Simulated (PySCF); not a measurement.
Gas-phase reaction: 2 BF3.NH3 + BF + 2 F → 2 NF3 + 3 BH2F

Method: PySCF energies (xtb for GFN2) plus ideal-gas RRHO corrections (1 bar). † marks an energy on the PBE0/def2-TZVP geometry and frequencies; other levels use their own. CCSD(T) freezes the core. 6-31G* has spherical d functions here. Open shells (unrestricted): F (multiplicity 2); the rest are closed-shell singlets. GFN2 has no spin-polarisation term. Spin-orbit splitting is ignored; it lowers the true energy and changes the entropy of F. Adducts (BF3.NH3) have no counterpoise correction, and HF, PBE, BLYP, B3LYP and PBE0 lack dispersion. BF3.NH3, BH2F: computed as isolated molecules; such fragments, hydroxides, amides, oligomers or adducts are transient or little studied in the gas. CCSD(T) isn't extrapolated to the basis-set limit.

```
level                ΔH°(298 K), kJ
-------------------  --------------
CCSD(T)/def2-SVP†              1358
CCSD(T)/def2-TZVPP†            1301
GFN2-xTB                        [?]
HF/6-31G*                       [?]
HF/def2-TZVP†                  1597
PBE/def2-SVP                   1067
PBE0/def2-SVP†                  [?]
LDA/def2-TZVP†                  [?]
```

Problem. Some entries are withheld; supply them.

Solution. 
- GFN2-xTB, ΔH°(298 K), kJ: 571
- HF/6-31G*, ΔH°(298 K), kJ: 1560
- PBE0/def2-SVP†, ΔH°(298 K), kJ: 1250
- LDA/def2-TZVP†, ΔH°(298 K), kJ: 1025
